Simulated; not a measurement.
A geometry relaxed with r2SCAN-D4/def2-TZVP, charge 0, multiplicity 1:

```xyz
6

H     -1.2634    -1.0142     0.1855
Cl     1.6850     1.1492    -0.3086
H      1.0547    -1.1310    -0.5319
Cl    -1.4457     1.3070     0.6603
C     -0.6491    -0.1236     0.1615
C      0.6186    -0.1875    -0.2307
```

Question: Write the SMILES of this molecule.

Answer: `Cl/C=C\Cl`
